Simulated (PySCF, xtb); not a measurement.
C3H7Ga, SMILES C=[CH][GaH][CH3]. The values are those of a single conformer.

Harmonic wavenumbers (cm⁻¹) from GFN2-xTB in xtb at its own minimum, in rising order: 43, 75, 91, 214, 343, 397, 444, 513, 555, 592, 666, 914, 954, 1026, 1214, 1263, 1386, 1435, 1444, 1513, 1619, 2923, 2932, 2934, 2938, 2988, 3032.

Task: What does PBE-D3(BJ)/def2-SVP (PySCF 2.14.0) give at its own minimum? (An estimate is asked for; the answer gives what the named calculation found.)

Result: 40, 76, 108, 264, 407, 441, 510, 558, 610, 667, 746, 959, 963, 1018, 1166, 1220, 1367, 1376, 1379, 1596, 1871, 2970, 3025, 3055, 3060, 3087, 3115. Paired by order, the mean absolute difference is 63 cm⁻¹ and the zero-point energies are 49.2 and 51.0 kcal/mol.
